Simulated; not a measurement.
## Short convergence ladders for Au (Fm-3m, 1 atom in the cell)

```yaml
crystal:
  lattice:
    - [0.00000, 2.03388, 2.03388]
    - [2.03388, 0.00000, 2.03388]
    - [2.03388, 2.03388, 0.00000]
  atoms:
    - { symbol: Au, position: [0.00000, 0.00000, 0.00000] }
```

Base method: PBEsol, PAW files made with PBE (plane waves).

Base settings: basis.ecutwfc = 420 eV; kpoints.mp_grid.grid = 14 14 14; hamiltonian.xc = pbesol; hamiltonian.pseudopotentials = {kind: paw} (the program's default PAW files); scf.occupations.method = fermi_dirac; scf.occupations.width = 0.1 eV.

**The width of Gaussian smearing**

In this ladder: kpoints.mp_grid.grid = 23 23 23; scf.occupations.method = gaussian.

Narrow widths need finer meshes than wide ones, so the last steps can hold mesh noise.

| scf.occupations.width | free energy less the last step's (meV/atom) | energy extrapolated to zero width less the last step's (meV/atom) |
|---|---|---|
| 1 eV | -72.73 | 0.53 |
| 0.5 eV | -19.19 | -1.82 |
| 0.3 eV | -7.65 | -1.28 |
| 0.2 eV | -3.74 | -0.75 |
| 0.1 eV | -0.94 | -0.20 |
| 0.05 eV | 0.00 | 0.00 |

Widest scf.occupations.width that holds the energy extrapolated to zero width within 1 meV/atom of the last step, with all finer ones: 0.2 eV; the step before is off by 1.3 meV/atom.

Widest scf.occupations.width that holds the free energy within 2 meV/atom of the last step, with all finer ones: 0.1 eV; the step before is off by 3.7 meV/atom.

The extrapolation to zero width removes most of the smearing's effect on the energy.

**The width of cold smearing**

In this ladder: kpoints.mp_grid.grid = 23 23 23; scf.occupations.method = cold.

Narrow widths need finer meshes than wide ones, so the last steps can hold mesh noise.

```csv
scf.occupations.width,free energy less the last step's (meV/atom)
0.5 eV,-1.84
0.3 eV,-1.71
0.2 eV,-1.16
0.1 eV,-0.32
0.05 eV,0.00
```

Widest scf.occupations.width that holds the free energy within 1 meV/atom of the last step, with all finer ones: 0.1 eV; the step before is off by 1.2 meV/atom.

On the base run: the starting cell has typed, rounded lattice constants, without a prior relaxation at this level. Its lattice was rescaled by up to half a per cent.

Keys are those of the program.
